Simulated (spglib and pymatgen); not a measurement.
Film: Hf5Ga3, P6₃/mcm (No. 193), a = b = 7.9534 Å, c = 5.6617 Å, α = β = 90.00°, γ = 120.00°.

Substrate: Ge, Fd-3m, origin choice 1 (No. 227), a = b = c = 5.6749 Å, α = β = γ = 90.00°; face (001).

Q: How well do low-index faces of Hf5Ga3 match Ge (001)? Give a small common cell within about 3 % in length and 1 % in angle.

A: This is not unique; one that fits is lattice matching after Zur and McGill, cells up to 250 Å², about 3 % in length and 1 % in angle, strain as put on the film; geometry alone, chemistry at the interface ignored.

```tsv
film face	film meshes	substrate meshes	area (Å²)	side 1 (Å)	side 2 (Å)	angle (°)	strain 1 (%)	strain 2 (%)
(001)	3	10	161.0	8.03	20.46	78.7	+0.9	-2.8
(100)	5	14	225.4	5.67	39.72	90.0	+0.2	-0.1
(110)	2	10	161.0	5.67	28.37	90.0	+0.2	+3.0
(101)	none	–	–	–	–	–	–	–
```

Ge: The structure is the DFT-relaxed one (GGA, GGA+U or r2SCAN) of Materials Project entry mp-32.

Coordinates from mp-22337 of the Materials Project (computed, not measured). (spglib and pymatgen; tolerance 0.01 Å.)
